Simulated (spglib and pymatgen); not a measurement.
Total pair distribution g(r) of the ideal crystal, all pairs weighted alike, broadened by a Gaussian of σ = 0.08 Å:

(r (Å), g(r)): (2.2, 0.00); (2.3, 0.13); (2.4, 0.86); (2.5, 1.93); (2.6, 1.74); (2.7, 2.06); (2.8, 2.98); (2.9, 1.92); (3.0, 0.63); (3.1, 0.07); (3.2, 0.02); (3.3, 0.27); (3.4, 1.02); (3.5, 1.62); (3.6, 1.77); (3.7, 2.25); (3.8, 2.34); (3.9, 0.93); (4.0, 0.61); (4.1, 0.57); (4.2, 0.55); (4.3, 0.56); (4.4, 0.58); (4.5, 0.75); (4.6, 0.45); (4.7, 0.78); (4.8, 1.39); (4.9, 0.97); (5.0, 0.76); (5.1, 1.24); (5.2, 1.58); (5.3, 1.26); (5.4, 0.67); (5.5, 0.38); (5.6, 0.49); (5.7, 0.42); (5.8, 0.89); (5.9, 1.52); (6.0, 2.11)

Question: Which structure gives this pair distribution?
A. Na2MgCl4, Pbam (No. 55), a = 6.8884 Å, b = 11.8034 Å, c = 3.7993 Å, α = β = γ = 90.00°
B. Na6MgCl8, Fm-3m (No. 225), a = b = c = 11.1331 Å, α = β = γ = 90.00°
C. NaYCl4, P-1 (No. 2), a = 6.6107 Å, b = 6.7048 Å, c = 6.9570 Å, α = 89.40°, β = 88.00°, γ = 78.86°

Answer: A, Na2MgCl4, Pbam (No. 55), a = 6.8884 Å, b = 11.8034 Å, c = 3.7993 Å, α = β = γ = 90.00°

Other candidates: Na6MgCl8, DFT-relaxed, Materials Project mp-1210184; NaYCl4, DFT-relaxed, Materials Project mp-1209960.

Coordinates from mp-28657 of the Materials Project (computed, not measured). By spglib and pymatgen, symprec 0.01 Å.
